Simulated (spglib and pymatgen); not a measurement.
```yaml
crystal:
  lattice:
    - [-2.80906, 2.80906, 5.54010]
    - [2.80906, -2.80906, 5.54010]
    - [2.80906, 2.80906, -5.54010]
  atoms:
    - { symbol: Cu, position: [0.25000, 0.75000, 0.50000] }
    - { symbol: Cu, position: [0.75000, 0.25000, 0.50000] }
    - { symbol: Sn, position: [0.50000, 0.50000, 0.00000] }
    - { symbol: Hg, position: [0.00000, 0.00000, 0.00000] }
    - { symbol: S, position: [0.88209, 0.40079, 0.00000] }
    - { symbol: S, position: [0.59921, 0.59921, 0.48130] }
    - { symbol: S, position: [0.40079, 0.88209, 0.00000] }
    - { symbol: S, position: [0.11791, 0.11791, 0.51870] }
```

Question: Compute the reciprocal basis b1, b2, b3 (a_i·b_j = 2π δ_ij).

Answer: rows in 1/Å:
```
0.0000  1.1184  0.5671
1.1184  0.0000  0.5671
1.1184  1.1184  0.0000
```

Zone volume 1.419 Å⁻³.

Question: Reduce the Γ-centred 12×12×12 Monkhorst–Pack mesh by symmetry and time reversal: how many points are left?

Answer: 163 of 1728.

The structure is the DFT-relaxed one (GGA, GGA+U or r2SCAN) of Materials Project entry mp-1025467. Worked out with spglib and pymatgen to 0.01 Å.
